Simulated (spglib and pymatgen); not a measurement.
## Pr$_{2}$CdRh$_{2}$ structure problem

A powder of Pr$_{2}$CdRh$_{2}$ is tetragonal.

Simulated powder pattern, Fe Kα, λ = 1.93735 Å (kinematic, ideal powder, no thermal factors, no anomalous dispersion; the 18 strongest lines at most, above 1 %, up to 2θ = 90°):

| 2θ (°) | I/Imax (%) |
|---|---|
| 35.32 | 4.2 |
| 41.35 | 30 |
| 42.36 | 8.6 |
| 44.10 | 100 |
| 47.65 | 40 |
| 54.85 | 4.9 |
| 56.30 | 3.3 |
| 58.33 | 16 |
| 61.46 | 3.1 |
| 62.81 | 3.5 |
| 63.57 | 5.7 |
| 65.64 | 5.1 |
| 69.68 | 3.6 |
| 70.95 | 12 |
| 72.91 | 6.5 |
| 74.70 | 3.4 |
| 78.54 | 19 |
| 88.13 | 9.1 |

Task: Assign Miller indices and find the cell.

Result: Centring P, a = 7.583 Å, b = 7.583 Å, c = 3.975 Å, α = 90.00°, β = 90.00°, γ = 90.00°. Lines: 35.32° (111), 41.35° (201), 42.36° (220), 44.10° (211), 47.65° (310), 54.85° (320), 56.30° (311), 58.33° (002), 61.46° (400), 62.81° (321), 63.57° (410), 65.64° (330), 69.68° (420), 70.95° (411), 72.91° (331), 74.70° (222), 78.54° (312), 88.13° (511). The structure behind the pattern has space group P4/mbm (No. 127); the lines alone need not fix it.

Structure: Materials Project mp-1205724, relaxed with DFT. (spglib and pymatgen; tolerance 0.01 Å.)
